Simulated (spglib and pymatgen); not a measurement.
```cif
data_K8Na16Sn8Zn4
_chemical_formula_sum 'K8 Na16 Zn4 Sn8'
_space_group_name_H-M_alt 'P21/c'
_space_group_IT_number 14
_space_group_name_Hall '-P 2ybc'
_cell_length_a 11.69117
_cell_length_b 10.04493
_cell_length_c 11.48417
_cell_angle_alpha 90.000
_cell_angle_beta 119.403
_cell_angle_gamma 90.000
loop_
_atom_site_label
_atom_site_type_symbol
_atom_site_symmetry_multiplicity
_atom_site_Wyckoff_symbol
_atom_site_fract_x
_atom_site_fract_y
_atom_site_fract_z
_atom_site_occupancy
K1 K 4 e 0.17670 0.60790 0.29670 1
K2 K 4 e 0.14490 0.96710 0.18330 1
Na1 Na 4 e 0.51020 0.34030 0.07610 1
Na2 Na 4 e 0.00720 0.82250 0.42720 1
Na3 Na 4 e 0.42400 0.02460 0.12200 1
Na4 Na 4 e 0.33200 0.27780 0.26150 1
Zn1 Zn 4 e 0.24350 0.46470 0.01210 1
Sn1 Sn 4 e 0.16150 0.27560 0.42310 1
Sn2 Sn 4 e 0.35210 0.69170 0.11470 1
```

### Question
List the strongest reflections for Cu Kα radiation (λ = 1.54184 Å).

### Answer
Simulated powder pattern, Cu Kα, λ = 1.54184 Å (kinematic, ideal powder, no thermal factors, no anomalous dispersion; the 30 strongest lines at most, above 1 %, up to 2θ = 90°):

| 2θ (°) | d (Å) | I/Imax (%) | hkl |
|---|---|---|---|
| 12.49 | 7.089 | 25 | (011)+(-1 1 1) |
| 17.41 | 5.093 | 33 | (200) |
| 17.56 | 5.052 | 24 | (-2 1 1)+(111) |
| 17.66 | 5.022 | 20 | (020) |
| 17.73 | 5.002 | 100 | (-2 0 2)+(002) |
| 19.54 | 4.542 | 62 | (210) |
| 19.78 | 4.488 | 13 | (-1 2 1)+(021) |
| 19.83 | 4.478 | 61 | (012)+(-2 1 2) |
| 25.13 | 3.544 | 21 | (-2 2 2)+(022) |
| 25.28 | 3.523 | 14 | (-1 1 3)+(-2 1 3) |
| 28.20 | 3.165 | 27 | (013)+(-3 1 3) |
| 29.43 | 3.035 | 20 | (122)+(-3 2 2) |
| 29.67 | 3.011 | 13 | (-2 2 3)+(-1 2 3) |
| 30.59 | 2.922 | 18 | (-4 0 2) |
| 30.77 | 2.905 | 42 | (131)+(-2 3 1) |
| 31.15 | 2.871 | 17 | (-2 0 4) |
| 31.89 | 2.806 | 98 | (-4 1 2)+(212) |
| 31.99 | 2.798 | 24 | (230) |
| 32.17 | 2.783 | 19 | (032)+(-2 3 2) |
| 32.43 | 2.760 | 48 | (-2 1 4) |
| 32.98 | 2.716 | 14 | (-4 1 1)+(311) |
| 33.64 | 2.664 | 14 | (-1 1 4)+(-3 1 4) |
| 35.54 | 2.526 | 26 | (222)+(-4 2 2) |
| 35.58 | 2.524 | 25 | (-3 3 1)+(231) |
| 35.91 | 2.501 | 18 | (-4 0 4) |
| 36.90 | 2.436 | 26 | (-1 4 1)+(041) |
| 45.20 | 2.006 | 16 | (-3 4 3)+(043) |
| 50.92 | 1.793 | 13 | (422) |
| 50.93 | 1.793 | 12 | (-6 2 2) |
| 51.58 | 1.772 | 14 | (-4 4 4)+(-1 5 3) |

Structure: Materials Project mp-1211956, relaxed with DFT. (spglib and pymatgen; tolerance 0.01 Å.)
